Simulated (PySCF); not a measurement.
Gas-phase reaction: 4 B(CH₃)₃ + H₂ = 4 BH₂ + 3 C₄H₁₀ (isobutane)

Computed with PySCF and rigid-rotor harmonic-oscillator thermochemistry at 1 bar. † marks an energy on the PBE0/def2-TZVP geometry and frequencies; other levels use their own. 6-31G* has spherical d functions here. Open shells (unrestricted): BH₂ (multiplicity 2); the rest are closed-shell singlets.

PBE0/def2-SVP† gives ΔH°(298 K) = 1365 kJ.

### Question
What do HF/6-31G*, M06-2X/def2-TZVP†, ωB97M-V/def2-TZVP† give?

### Answer
HF/6-31G*: 1044 kJ; M06-2X/def2-TZVP†: 1341 kJ; ωB97M-V/def2-TZVP†: 1397 kJ. For scale, ΔH°(298 K) is 1365 kJ at this level, 1397 kJ at ωB97M-V/def2-TZVP†, and runs from 1044 to 1522 kJ over the 17 levels computed.
